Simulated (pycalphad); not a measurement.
Source of the numbers: pycalphad with the COST 507 light-alloy database (1999); pressure 1 atm. The database dates from 1999; later assessments differ in places, in temperatures and in the compounds included. Kinetics are ignored, which matters at the lower temperatures.

Y-0.07865Cu (wt.%): equilibrium cooling sequence

```tsv
T (°C)	phases above	phases below
1523.3	liquid	bcc + liquid
1478.8	bcc + liquid	hcp + liquid
796.8	hcp + liquid	CUY + hcp
```

Changes were sought between steps of 75 K, so a narrower field can be missed.

Database names, with the compositions (at.%) that they take in these runs: CUY: Y 50 Cu 50.
